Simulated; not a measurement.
# TiPbS3 (built on the sites of a database entry of ZrPbO3): following an unstable mode

Which phase does TiPbS3 (built on the sites of a database entry of ZrPbO3) fall into along its unstable mode, and how much energy does it gain?

Calculated with an electronic-structure code; DFT PBEsol, scalar-relativistic, plane waves, norm-conserving pseudopotentials.

The structure was built from a prototype and need not be the compound's stable phase.

## 1. The structure

Symmetry: Amm2, No. 38, orthorhombic system. Conventional cell: a = 4.686 Å, b = 6.641 Å, c = 7.060 Å, α = 90.00°, β = 90.00°, γ = 90.00°. Nearest to Ti lie 6 S at 2.24 to 2.64 Å. Nearest to Pb lie 5 S at 2.71 to 3.02 Å. Nearest to S lie 2 Ti at 2.24 to 2.64 Å and 2 Pb at 3.02 Å. Nearest to S lie 2 Ti at 2.39 Å and 1 Pb at 2.71 Å. Farther neighbours and most contacts between anions are not listed.

## 2. Phonons on a q mesh

The cell comes from relaxations at this level that are not shown. The mesh has a single point along some directions, so zone-edge points there are not solved. Linear response on a 2×1×1 q mesh gives force constants as far as a supercell of that size would.

File input.yaml:

```yaml
crystal:
  lattice:
    - [4.6856399981, 0.0, 0.0]
    - [0.0, 3.3204805526, 3.5297988225]
    - [0.0, -3.3204805526, 3.5297988225]
  atoms:
    - { symbol: Ti, position: [0.5, 0.4993326059, 0.4993326059] }
    - { symbol: Pb, position: [0.0, -0.0520667735, -0.0520667735] }
    - { symbol: S, position: [0.5, 0.5591020459, 0.0366171078] }
    - { symbol: S, position: [0.5, 0.0366171078, 0.5591020459] }
    - { symbol: S, position: [0.0, 0.5640150139, 0.5640150139] }
kpoints:
  mp_grid: { grid: [8, 6, 6] }
hamiltonian:
  xc: pbesol
  pseudopotentials: { kind: nc }
scf:
  occupations: { method: gaussian, width: 0.01 }
output:
  eigenvalues: true
phonons:
  method: dfpt
  qmesh: [2, 1, 1]
  temperatures: { t_max: 1000, t_step: 50 }
  qpath:
    path:
      - [[0.0, 0.0, 0.0], [0.0, 0.5, 0.5], [0.0, 0.52877104, 0.47122896]]
      - [[0.0, 0.47122896, -0.47122896], [0.0, 0.0, 0.0], [0.5, 0.0, 0.0], [0.5, 0.47122896, -0.47122896]]
      - [[0.5, 0.52877104, 0.47122896], [0.5, 0.5, 0.5], [0.0, 0.5, 0.5]]
      - [[0.0, 0.0, 0.0], [0.0, 0.5, 0.0], [0.5, 0.5, 0.0], [0.5, 0.0, 0.0], [0.5, 0.5, 0.5]]
    npoints: 10
```

Command:

```bash
$ dft run input.yaml --threads 8 --pin off --max-ram 14336MiB --backend cpu --events-out ev --progress --plain --runs-dir out
```

Numbers of over 12 decimals in the logs are rounded to 6 here.

The program printed:

```text
Warning: phonons: the dynamical matrix that this run interpolates holds no multipole term above the dipole-dipole one, and a site of this crystal is no centre of inversion, so its interpolated transverse optical and acoustic branches and sound speeds can stay off near Gamma, and the density of states and the thermodynamics with them. What a run solves at a wave vector of phonons.qpoints, Gamma apart, where the deck admits one, is free of this, and under fd what a larger phonons.supercell samples
Engine: dft, aarch64-unknown-linux-gnu
Pseudopotentials: kind: nc
Pseudopotential: Ti, nc, valence charge 12, recommended cutoff 1142.878222 eV (normal), Ti.nc.paw (PseudoDojo's, or run here from an input of PseudoDojo's: the run reads no file of this project's for it)
Pseudopotential: Pb, nc, valence charge 14, recommended cutoff 850 eV (normal), Pb.nc.paw (PseudoDojo's, or run here from an input of PseudoDojo's: the run reads no file of this project's for it)
Pseudopotential: S, nc, valence charge 6, recommended cutoff 707.496042 eV (normal), S.nc.paw (PseudoDojo's, or run here from an input of PseudoDojo's: the run reads no file of this project's for it)
Functional definition: PBEsol
  exchange = pbesol_x
  correlation = pbesol_c
Crystal: 5 atoms, lattice volume = 109.837 Å³
Basis set: ecut = 1142.878222 eV, 9633 PW (Γ), exchange–correlation on 108×108×108 points (8 copies of the dense FFT grid, shifted against one another)
Bands: 27, of which v1, the nominal top of the filled ones, is band 22 counted from 1 (21 counted from 0)
Symmetry: 4 space group operations
k-points: 65 of 288 (time reversal used)
Non-local potential: Ti, projectors of the file, l = 0: 2, l = 1: 2, l = 2: 2
Non-local potential: Pb, projectors of the file, l = 0: 3, l = 1: 2, l = 2: 2, l = 3: 1
Non-local potential: S, projectors of the file, l = 0: 2, l = 1: 2, l = 2: 2
Initial density: superposition of atomic densities (chi_scale 0.1, normalization cell, long waves kept (reshape's long-wave potential 0.00 eV rms))
Initial wavefunctions: pseudopotential atomic-orbital guess
Functional: x = pbesol(κ = 0.804, μ = 0.123457), c = pbesol(β = 0.046)
SCF iter   1: F=—  HF=-4419.316719 eV  |F-HF|=—  |Δ(HF+E_count)|=         —  Δρ=1.08e-1  dr2=3.02e1  ethr=3.10e-3  ⟨swp⟩=8.8  Hψ=9158  notcnv=0
preconditioner: auto → Resta (q_TF=auto, 2.342 Å⁻¹)  ε∞=7.0  [insulator: Δε(μ)=0.013 eV  Ē_g=8.655 eV  σ=0.010 eV  W_gap=0.64  n_scr=26 (ndim 8)  ℏωp=21.3 eV  f_vac=0.000  D(μ)=6.98/eV (n_scr^D=80)  ε∞_Penn≈7.0]
SCF iter   2: F=—  HF=-4419.757334 eV  |F-HF|=—  |Δ(HF+E_count)|=   4.41e-1  Δρ=9.61e-2  dr2=1.43e1  ethr=3.10e-3  ⟨swp⟩=5.2  Hψ=5038  notcnv=0  defer=58
SCF iter   3: F=—  HF=-4416.759507 eV  |F-HF|=—  |Δ(HF+E_count)|=    3.00e0  Δρ=4.39e-2  dr2=2.93e0  ethr=3.10e-3  ⟨swp⟩=4.1  Hψ=4420  notcnv=0  defer=65
SCF iter   4: F=—  HF=-4417.361134 eV  |F-HF|=—  |Δ(HF+E_count)|=   6.02e-1  Δρ=9.54e-2  dr2=1.80e1  ethr=3.10e-3  ⟨swp⟩=4.0  Hψ=5536  notcnv=0  defer=65  recentre
SCF iter   5: F=—  HF=-4416.113735 eV  |F-HF|=—  |Δ(HF+E_count)|=    1.25e0  Δρ=1.32e-2  dr2=3.04e-1  ethr=3.10e-3  ⟨swp⟩=4.3  Hψ=5218  notcnv=0  defer=65
SCF iter   6: F=—  HF=-4416.089441 eV  |F-HF|=—  |Δ(HF+E_count)|=   2.43e-2  Δρ=8.54e-3  dr2=1.38e-1  ethr=6.92e-4  ⟨swp⟩=2.4  Hψ=2319  notcnv=0  defer=58
SCF iter   7: F=—  HF=-4416.072893 eV  |F-HF|=—  |Δ(HF+E_count)|=   1.65e-2  Δρ=3.41e-3  dr2=2.16e-2  ethr=3.13e-4  ⟨swp⟩=2.6  Hψ=2176  notcnv=0  defer=64
SCF iter   8: F=—  HF=-4416.070575 eV  |F-HF|=—  |Δ(HF+E_count)|=   2.32e-3  Δρ=1.07e-3  dr2=2.32e-3  ethr=4.92e-5  ⟨swp⟩=3.2  Hψ=2626  notcnv=0  defer=64
SCF iter   9: F=—  HF=-4416.070426 eV  |F-HF|=—  |Δ(HF+E_count)|=   1.49e-4  Δρ=4.70e-4  dr2=4.48e-4  ethr=5.27e-6  ⟨swp⟩=1.7  Hψ=2184  notcnv=0  defer=64
SCF iter  10: F=—  HF=-4416.070387 eV  |F-HF|=—  |Δ(HF+E_count)|=   3.86e-5  Δρ=1.80e-4  dr2=6.10e-5  ethr=1.02e-6  ⟨swp⟩=1.6  Hψ=1907  notcnv=0  defer=64
[...]
SCF 1 converged in 16 iterations: F = -4416.070591 eV  dr2 = 2.42e-12
Initial density: read from a saved state, or passed on in memory by an earlier SCF of this step, an earlier step, the calling program or the single point that the run made first
[...]
eigensolver tolerance schedule: the retry pair's looser diagonalisation over-reported the residual by 148910.25 of it (diagonalisation noise at an unbounded share of the residual, at the tolerance the schedule requests for it); recorded, not acted on — ethr = c·dr2/N_el stays at c = 1.0e-1
preconditioner: auto → Resta (q_TF=auto, 2.342 Å⁻¹)  ε∞=5.3  [insulator: Δε(μ)=0.196 eV  Ē_g=10.245 eV  σ=0.010 eV  W_gap=1.00  n_scr=26 (ndim 8)  ℏωp=21.3 eV  f_vac=0.003  D(μ)=0.00/eV (n_scr^D=0)  ε∞_Penn≈5.3]
[...]
SCF iter   9: F=—  HF=-4416.070591 eV  |F-HF|=—  |Δ(HF+E_count)|=  2.73e-12  Δρ=1.91e-7  dr2=1.16e-11  ethr=1.00e-12  ⟨swp⟩=1.0  Hψ=1755  notcnv=0
SCF iter  10: F=-4416.070591 eV  HF=-4416.070591 eV  |F-HF|=9.09e-13  |Δ(HF+E_count)|=  3.64e-12  Δρ=1.51e-8  dr2=8.84e-14  ethr=1.00e-12  ⟨swp⟩=3.0  Hψ=4265  notcnv=0
SCF 2 converged in 10 iterations: F = -4416.070591 eV  dr2 = 8.84e-14
k-points: 148 of 288 (irreducible under 1 space group operation, time reversal used)
iter 1 solved again at ethr=1.37e-6 eV; its pass at ethr=3.10e-3 eV (dr2=6.02e-4 eV) is discarded
SCF iter   1: F=—  HF=-4416.070375 eV  |F-HF|=—  |Δ(HF+E_count)|=         —  Δρ=1.30e-6  dr2=8.87e-10  ethr=1.37e-6  ⟨swp⟩=3.2  Hψ=27690  notcnv=0  defer=442
eigensolver tolerance schedule: the retry pair's looser diagonalisation over-reported the residual by 678788.44 of it (diagonalisation noise at an unbounded share of the residual, at the tolerance the schedule requests for it); recorded, not acted on — ethr = c·dr2/N_el stays at c = 1.0e-1
preconditioner: auto → Resta (q_TF=auto, 2.342 Å⁻¹)  ε∞=5.3  [insulator: Δε(μ)=0.196 eV  Ē_g=10.246 eV  n_scr=26 (ndim 8)  ℏωp=21.3 eV  f_vac=0.003  ε∞_Penn≈5.3]
SCF iter   2: F=—  HF=-4416.070591 eV  |F-HF|=—  |Δ(HF+E_count)|=   2.16e-4  Δρ=6.84e-7  dr2=4.62e-10  ethr=2.02e-12  ⟨swp⟩=5.2  Hψ=14330  notcnv=0  defer=377
SCF iter   3: F=-4416.070591 eV  HF=-4416.070591 eV  |F-HF|=2.36e-11  |Δ(HF+E_count)|=  5.46e-11  Δρ=4.28e-7  dr2=7.14e-11  ethr=1.00e-12  ⟨swp⟩=9.9  Hψ=19554  notcnv=0
SCF 3 converged in 3 iterations: F = -4416.070591 eV  dr2 = 7.14e-11
NSCF: frozen V_eff on 7 k-points
[...]
SCF iter   2: F=—  HF=-4416.053599 eV  |F-HF|=—  |Δ(HF+E_count)|=   3.00e-6  Δρ=6.53e-5  dr2=7.12e-7  ethr=5.31e-9
SCF iter   3: F=—  HF=-4416.053600 eV  |F-HF|=—  |Δ(HF+E_count)|=   1.26e-6  Δρ=8.16e-6  dr2=1.12e-7  ethr=1.62e-9
SCF iter   4: F=-4416.053600 eV  HF=-4416.053600 eV  |F-HF|=1.55e-8  |Δ(HF+E_count)|=   9.50e-9  Δρ=4.17e-6  dr2=2.30e-8  ethr=2.55e-10
SCF 1 converged in 4 iterations: F = -4416.053600 eV  dr2 = 2.30e-8
DFPT response loops at Γ: preconditioner auto → Resta (q_TF=auto, 2.342 Å⁻¹)  ε∞=13.3 (no band partly filled); β = 1.00, the filter's whole step (`scf.mixing.beta` (0.50) is not read by the response loops at its default; to damp them type it under 1.00, their step now; it binds the ground state too); Broyden in place of MSR1
NSCF: frozen V_eff on 65 k-points
NSCF: frozen V_eff on 100 k-points
DFPT response loops at q = (0, 0, 0) (fractional): preconditioner auto → Resta (q_TF=auto, 2.342 Å⁻¹)  ε∞=17.5 (no band partly filled); β = 1.00, the filter's whole step (`scf.mixing.beta` (0.50) is not read by the response loops at its default; to damp them type it under 1.00, their step now; it binds the ground state too); Broyden in place of MSR1
NSCF: frozen V_eff on 200 k-points
DFPT response loops at q = (-0.5, 0, 0) (fractional): mixed as the last ones told, above
SCF converged after 16 iterations
Free energy (F): -4416.070591 eV
Harris-Foulkes:  -4416.070591 eV  (|F-HF|=9.09e-13)
Internal energy: -4416.070591 eV  (E = F + TS)
E sigma→0 (E₀):  -4416.070591 eV
Fermi energy:    8.234247 eV
--- Per-component energies (eV) ---
  E_band       = -268.022107
  E_kinetic    = 1888.500404
  E_local      = -3174.140281  (includes V_loc(G=0)·N_el)
  E_nonlocal   = -138.012647
  E_hartree    = 986.987900
  E_xc         = -1018.398500
  E_vxc        = -818.345401  (∫ρ·V_xc dr)
  E_ewald      = -2961.007466
  E_smearing   = -0.000000  (= −TS)
  E_closure    = 0.000000  (closes the sum)
  Σ components = -4416.070591   (vs F -4416.070591, Δ=0.00e0)
--- Band table (eV; the first three rows and the last of 65) ---
  k-point 0: bands = [... 18 lower, 6.4883, 6.5741, 6.7594, 7.2046, 8.3322, 8.9298, 8.9585, 9.9226, ... 1 higher]
  k-point 1: bands = [... 18 lower, 6.2854, 6.5030, 6.7157, 7.0942, 8.4959, 8.9372, 9.1401, 9.9130, ... 1 higher]
  k-point 2: bands = [... 18 lower, 6.0214, 6.5393, 6.5900, 7.0950, 8.6360, 9.3195, 9.5492, 9.7504, ... 1 higher]
  k-point 64: bands = [... 18 lower, 4.7126, 7.8921, 8.0916, 8.1363, 9.2057, 9.2727, 9.4604, 12.3209, ... 1 higher]
--- Phonons (Γ-DFPT): 12 representative perturbations + reference (Σ response iterations 29) ---
  ASR residual: 1.060e-4 → 0.000e0 eV/Å²; symmetrization residual: 1.348e-5 eV/Å²
  ASR residual per site (eV/Å²): 1.06e-4 2.19e-5 1.65e-5 1.65e-5 5.19e-5
  Γ frequencies (cm⁻¹): -60.61 0.00 0.00 0.00 9.62 26.20 79.32 108.31 116.25 117.22 172.03 206.69 327.60 336.26 381.33
  Unit cell's response to a homogeneous field: 3 representative field directions (Σ response iterations 15)
  ε∞ (high-frequency dielectric tensor):
       15.558807    -0.000000     0.000000
       -0.000000    17.569151     0.000000
        0.000000     0.000000    11.972638
  ε⁰ (static dielectric tensor): not given — the deck does not say what the cell's rigid motions are, and on a molecule in a box or a wire the rigid rotations would enter the sum over the modes at Γ. For a crystal or a slab, whose only rigid motions are the translations, set phonons.rigid_motions: translations.
  Born effective charges Z* (e; rows j = field, columns β = displacement):
    site 0:
         7.47554   -0.00000    0.00000
        -0.00000    9.01722   -0.00000
         0.00000   -0.00000    5.50153
    site 1:
         4.19805   -0.00000   -0.00000
        -0.00000    4.21653    0.00000
         0.00000   -0.00000    2.77980
    site 2:
        -2.56219    0.00000   -0.00000
         0.00000   -5.66371    2.13309
        -0.00000    1.92566   -2.82148
    site 3:
        -2.56219    0.00000   -0.00000
         0.00000   -5.66371   -2.13309
        -0.00000   -1.92566   -2.82148
    site 4:
        -6.54921    0.00000    0.00000
         0.00000   -1.90633   -0.00000
         0.00000   -0.00000   -2.63838
  Z* charge neutrality: 1.242e-3 e pre-enforcement
  solved inside a basis spanned on the 8×6×6 k-mesh, on 10×10×10 k-points, its susceptibility summed on 12×12×12: ε∞ is read to err by 6.1e-2, Z* by 3.3e-2 e; Z* is corrected for what the basis lacks
  optical modes at Γ without the LO–TO term, one row a degenerate level:
      ω (cm⁻¹)  modes    IR ((D/Å)²/amu)
        -60.61      1            36.0899
          9.62      1             3.7563
         26.20      1             0.4481
         79.32      1             0.0075
        108.31      1             5.3173
        116.25      1            30.1542
        117.22      1             0.0000
        172.03      1             0.1605
        206.69      1            15.6126
        327.60      1            54.6445
        336.26      1            35.3003
        381.33      1            21.4712
  optical modes at Γ + LO–TO along q̂ = [1.0000, 0.0000, 0.0000]:
      ω (cm⁻¹)  modes    IR ((D/Å)²/amu)
        -60.61      1            36.0899
         26.20      1             0.4481
         33.90      1             0.1801
         79.32      1             0.0075
        108.31      1             5.3173
        117.22      1             0.0000
        172.03      1             0.1605
        197.57      1            11.6270
        206.69      1            15.6126
        327.60      1            54.6445
[...]
optical modes at Γ + LO–TO along q̂ = [0.0000, 1.0000, 0.0000]:
      ω (cm⁻¹)  modes    IR ((D/Å)²/amu)
[...]
optical modes at Γ + LO–TO along q̂ = [0.0000, 0.0000, 1.0000]:
      ω (cm⁻¹)  modes    IR ((D/Å)²/amu)
        -60.61      1            36.0899
          9.62      1             3.7563
         26.20      1             0.4481
         79.36      1             0.0019
        108.31      1             5.3173
        116.25      1            30.1542
        117.22      1             0.0000
        172.27      1             0.0152
        246.52      1             7.4416
        327.60      1            54.6445
        336.26      1            35.3003
        433.23      1            29.7929
--- Phonons (arbitrary-q DFPT): 2 irreducible q on the 2×1×1 mesh ---
  q = [0.0000, 0.0000, 0.0000] (star 1, of the zone-centre solve; hermiticity 2.60e-6, symmetrization 5.86e-15): -60.61 -0.00 -0.00 0.00 9.62 26.20 79.32 108.31 116.25 117.22 172.03 206.69 327.60 336.26 381.33
  q = [-0.5000, 0.0000, 0.0000] (star 1, 12 solved perturbations in 885 linear systems a pass and spin channel, the states on 100 of 288 k-point pairs; hermiticity 2.45e-7, symmetrization 1.33e-13, the responses' own estimated error 7.6e-5 eV/Å²): -25.69 42.93 45.76 54.73 70.93 76.25 98.57 132.01 164.73 177.07 221.56 274.37 327.42 373.39 384.97
  sum rule: each row above includes the acoustic sum rule's correction from the zone centre's row sums; it moved no ω² by more than (0.78 cm⁻¹)²
  mesh force constants: q→R imaginary residual 0.00e0; ASR residual 1.060e-4 → 0.000e0 eV/Å²; symmetrization residual 1.243e-14 eV/Å²
  interpolated dispersion: 115 rows × 15 modes
  density of states and harmonic sums: on the 14×13×13 q-mesh, interpolated from the force constants of a 2×1×1 supercell (with the dipole–dipole term)
  largest difference from the sums on the solved wave vectors: F 1.38e-1 eV, S 1.69e-4 and C_V 4.27e-5 eV/K
  zero-point energy: 0.138398 eV/cell   skipped modes (ω ≤ 0): 1124, of them read as no rigid motion or as one in doubt: 1121 (2.870e0 modes/cell left out, lowest -181.38 cm⁻¹)   left out of the sums: 1.91e-1 of the cell's modes: C_V's classical limit lies that fraction below 3 k_B per atom; for a crystal, a wire or a layer, F and S can be off by more, and a phonons.interpolated_qmesh denser along its periods is the remedy for the sampling
```

Run time: 8.3 min. Hardware: 8 threads of Arm Neoverse V2, shared host; peak memory 8.3 GiB.

The column dr2 measures how far the density is from self-consistency, as an energy; F and HF (Harris–Foulkes) agree once it is small.

Numbers from this step:

```yaml
gap_on_the_k_mesh: 0.1958 eV
volume_per_atom: 21.97 Å³
sum_rule_residual_before_enforcement: 1.06e-4 eV/Å²
point_group: mm2
highest_optical_mode_at_the_zone_centre_no_lo_to_term: 381.3 cm⁻¹
lowest_optical_zone_centre_mode: -60.61 cm⁻¹
lowest_mode_on_the_q_mesh_acoustic_modes_at_gamma_apart: -60.61 cm⁻¹
highest_frequency_at_a_solved_wavevector_no_lo_to_term_at_gamma: 385.0 cm⁻¹
```

Frequencies (cm⁻¹) solved at each irreducible wavevector; negative means imaginary. Frequencies by wavevector, by row:

```csv
q in reciprocal lattice units,star,mode 1,mode 2,mode 3,mode 4,mode 13,mode 14,mode 15
0 0 0,1,-60.6,0,0,0,327.6,336.3,381.3
-0.5 0 0,1,-25.7,42.9,45.8,54.7,327.4,373.4,385
```

Symmetry leaves 2 wavevectors to solve. The lowest mode among them, the acoustic zeros apart, lies at Γ and is imaginary, 60.6i cm⁻¹, so the energy falls along it.

## 3. The mode frozen in, largest atomic shift 0 Å

The mode followed lies at q = (-0.5, 0, 0) with frequency 25.7i cm⁻¹, one of the unstable modes though not the softest. At small amplitude the distorted cell has space group no. 40 by a symmetry search on the positions. The undistorted cell that holds it gives the zero of energy on the same k mesh.

System of this step: TiPbS3 (built on the sites of a database entry of ZrPbO3). Symmetry: Amm2, No. 38, orthorhombic system. The conventional cell has a = 4.686 Å, b = 6.641 Å, c = 7.060 Å, α = 90.00°, β = 90.00°, γ = 90.00°. Ti has 6 S at 2.24 to 2.64 Å nearest. Nearest to Pb lie 5 S at 2.71 to 3.02 Å. Nearest to S lie 2 Ti at 2.24 to 2.64 Å and 2 Pb at 3.02 Å. Nearest to S lie 2 Ti at 2.39 Å and 1 Pb at 2.71 Å. Farther neighbours and most contacts between anions are not listed.

File input.yaml:

```yaml
crystal:
  lattice:
    - [0.0, 3.3204805526, 3.5297988225]
    - [0.0, -3.3204805526, 3.5297988225]
    - [9.3712799962, 0.0, 0.0]
  atoms:
    - { symbol: Ti, position: [0.4993326059, 0.4993326059, 0.25] }
    - { symbol: Ti, position: [0.4993326059, 0.4993326059, 0.75] }
    - { symbol: Pb, position: [0.9479332265, 0.9479332265, 0.0] }
    - { symbol: Pb, position: [0.9479332265, 0.9479332265, 0.5] }
    - { symbol: S, position: [0.5591020459, 0.0366171078, 0.25] }
    - { symbol: S, position: [0.5591020459, 0.0366171078, 0.75] }
    - { symbol: S, position: [0.0366171078, 0.5591020459, 0.25] }
    - { symbol: S, position: [0.0366171078, 0.5591020459, 0.75] }
    - { symbol: S, position: [0.5640150139, 0.5640150139, 0.5] }
    - { symbol: S, position: [0.5640150139, 0.5640150139, 0.0] }
kpoints:
  mp_grid: { grid: [6, 6, 4] }
hamiltonian:
  xc: pbesol
  pseudopotentials: { kind: nc }
scf:
  occupations: { method: gaussian, width: 0.01 }
output:
  forces: true
  stress: true
  eigenvalues: true
```

The program printed:

```text
[...]
Crystal: 10 atoms, lattice volume = 219.675 Å³
Basis set: ecut = 1142.878222 eV, 19263 PW (Γ), exchange–correlation on 108×108×216 points (8 copies of the dense FFT grid, shifted against one another)
Bands: 54, of which v1, the nominal top of the filled ones, is band 44 counted from 1 (43 counted from 0)
Symmetry: 8 space group operations
[...]
k-point 0: bands = [... 40 lower, 6.7595, 7.0476, 7.0983, 7.2046, 8.3322, 8.9298, 8.9408, 8.9585, ... 6 higher]
  k-point 1: bands = [... 40 lower, 6.8769, 6.9586, 7.0131, 7.0712, 8.6095, 8.6792, 8.9508, 8.9686, ... 6 higher]
  k-point 2: bands = [... 40 lower, 6.8954, 6.8954, 7.0120, 7.0120, 8.6307, 8.6307, 8.9885, 8.9885, ... 6 higher]
  k-point 38: bands = [... 40 lower, 7.3308, 7.3308, 7.9971, 7.9971, 9.1448, 9.1448, 9.4328, 9.4328, ... 6 higher]
[key lines of the parts left out:]
SCF converged after 12 iterations
Free energy (F): -8832.141182 eV
Fermi energy:    8.234270 eV
P = ⅓ Tr σ = 0.0018 GPa (0.018 kbar)
```

The job ended after 30 s (8 threads; peak memory 2.7 GiB).

Numbers from this step:

```yaml
pressure: 0.001826 GPa
energy_from_the_undistorted_cell: 0 meV/atom
```

The run ends at a pressure of 0.00 GPa, with forces up to 4.4e-4 eV/Å.

[end of part 1 of 2]

[Logs are printed without paths, hosts, clocks, repeated set-up lines and the standing remarks that a program may print on its own settings, such as how far it seeks lower states.]

[Hosts, paths, dates, database ids (printed as entryN), source tags and the programs' standing remarks are cut or masked in the printed files.]
